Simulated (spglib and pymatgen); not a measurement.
Space group Pnma (No. 62); a = 11.763 Å, b = 6.669 Å, c = 5.380 Å, α = 90.00°, β = 90.00°, γ = 90.00°

| atom | site | symmetry | x | y | z |
|---|---|---|---|---|---|
| Na | 4a | -1 | 0.0000 | 0.0000 | 0.0000 |
| Eu | 4c | .m. | 0.2224 | 0.7500 | 0.4986 |
| Ge | 4c | .m. | 0.0951 | 0.2500 | 0.4421 |
| O | 4c | .m. | 0.4554 | 0.2500 | 0.1800 |
| O | 4c | .m. | 0.1065 | 0.2500 | 0.7666 |
| O | 8d | 1 | 0.1690 | 0.0460 | 0.2909 |

Question: Expand the sites to the full conventional cell.

Answer: 28 atoms, in fractional coordinates:

```
atom       x       y       z
----  ------  ------  ------
Na    0.0000  0.0000  0.0000
Na    0.0000  0.5000  0.0000
Na    0.5000  0.0000  0.5000
Na    0.5000  0.5000  0.5000
Eu    0.2224  0.7500  0.4986
Eu    0.2776  0.2500  0.9986
Eu    0.7224  0.7500  0.0014
Eu    0.7776  0.2500  0.5014
Ge    0.0951  0.2500  0.4421
Ge    0.4049  0.7500  0.9421
Ge    0.5951  0.2500  0.0579
Ge    0.9049  0.7500  0.5579
O     0.0446  0.7500  0.6800
O     0.4554  0.2500  0.1800
O     0.5446  0.7500  0.8200
O     0.9554  0.2500  0.3200
O     0.1065  0.2500  0.7666
O     0.3935  0.7500  0.2666
O     0.6065  0.2500  0.7334
O     0.8935  0.7500  0.2334
O     0.1690  0.0460  0.2909
O     0.1690  0.4540  0.2909
O     0.3310  0.5460  0.7909
O     0.3310  0.9540  0.7909
O     0.6690  0.0460  0.2091
O     0.6690  0.4540  0.2091
O     0.8310  0.5460  0.7091
O     0.8310  0.9540  0.7091
```

Structure: Materials Project mp-1019727, relaxed with DFT. By spglib and pymatgen, symprec 0.01 Å.
